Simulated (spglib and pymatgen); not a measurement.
```cif
data_N16Ru32Zr64
_chemical_formula_sum 'Zr64 Ru32 N16'
_space_group_name_H-M_alt 'Fd-3m :1'
_space_group_IT_number 227
_space_group_name_Hall 'F 4d 2 3 -1d'
_cell_length_a 12.44080
_cell_length_b 12.44080
_cell_length_c 12.44080
_cell_angle_alpha 90.000
_cell_angle_beta 90.000
_cell_angle_gamma 90.000
loop_
_atom_site_label
_atom_site_type_symbol
_atom_site_symmetry_multiplicity
_atom_site_Wyckoff_symbol
_atom_site_fract_x
_atom_site_fract_y
_atom_site_fract_z
_atom_site_occupancy
Zr1 Zr 16 c 0.12500 0.12500 0.12500 1
Zr2 Zr 48 f 0.00000 0.00000 0.31576 1
Ru1 Ru 32 e 0.33700 0.33700 0.33700 1
N1 N 16 d 0.62500 0.62500 0.62500 1
```

How many optical modes are there at Γ, of which symmetry, and which show in IR and Raman spectra?

Point group m-3m, 28 atoms in the primitive cell, 84 modes. Γ = 2A1g + 2Eg + 3T1g + 5T2g + 4A2u + 4Eu + 9T1u + 5T2u. Acoustic: T1u. IR active: 8T1u. Raman active: 2A1g + 2Eg + 5T2g. Silent: 3T1g + 4A2u + 4Eu + 5T2u. (Labels as in phonopy's character tables, standard setting.)

The structure is the DFT-relaxed one (GGA, GGA+U or r2SCAN) of Materials Project entry mp-1193127. Worked out with spglib and pymatgen to 0.01 Å.
